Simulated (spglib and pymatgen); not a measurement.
Space group Imm2 (No. 44); a = 3.968 Å, b = 10.002 Å, c = 6.837 Å, α = 90.00°, β = 90.00°, γ = 90.00°

```csv
atom,site,symmetry,x,y,z
Ni,4d,m..,0.5000,0.1222,0.4943
Ni,4d,m..,0.0000,0.1244,0.0027
Ni,2a,mm2,0.0000,0.0000,0.6648
Ni,4d,m..,0.0000,0.2460,0.3334
Ge,4d,m..,0.5000,0.2480,0.1673
Ge,2a,mm2,0.0000,0.0000,0.3165
Ge,2b,mm2,0.0000,0.5000,0.3575
```

### Question
Generate every atomic position in the conventional cell.

### Answer
22 atoms, in fractional coordinates:

| atom | x | y | z |
|---|---|---|---|
| Ni | 0.0000 | 0.3778 | 0.9943 |
| Ni | 0.0000 | 0.6222 | 0.9943 |
| Ni | 0.5000 | 0.1222 | 0.4943 |
| Ni | 0.5000 | 0.8778 | 0.4943 |
| Ni | 0.0000 | 0.1244 | 0.0027 |
| Ni | 0.0000 | 0.8756 | 0.0027 |
| Ni | 0.5000 | 0.3756 | 0.5027 |
| Ni | 0.5000 | 0.6244 | 0.5027 |
| Ni | 0.0000 | 0.0000 | 0.6648 |
| Ni | 0.5000 | 0.5000 | 0.1648 |
| Ni | 0.0000 | 0.2460 | 0.3333 |
| Ni | 0.0000 | 0.7540 | 0.3333 |
| Ni | 0.5000 | 0.2540 | 0.8333 |
| Ni | 0.5000 | 0.7460 | 0.8333 |
| Ge | 0.0000 | 0.2520 | 0.6673 |
| Ge | 0.0000 | 0.7480 | 0.6673 |
| Ge | 0.5000 | 0.2480 | 0.1673 |
| Ge | 0.5000 | 0.7520 | 0.1673 |
| Ge | 0.0000 | 0.0000 | 0.3165 |
| Ge | 0.5000 | 0.5000 | 0.8165 |
| Ge | 0.0000 | 0.5000 | 0.3575 |
| Ge | 0.5000 | 0.0000 | 0.8575 |

Structure: Materials Project mp-1219825, relaxed with DFT. Analysis: spglib and pymatgen, 0.01 Å.
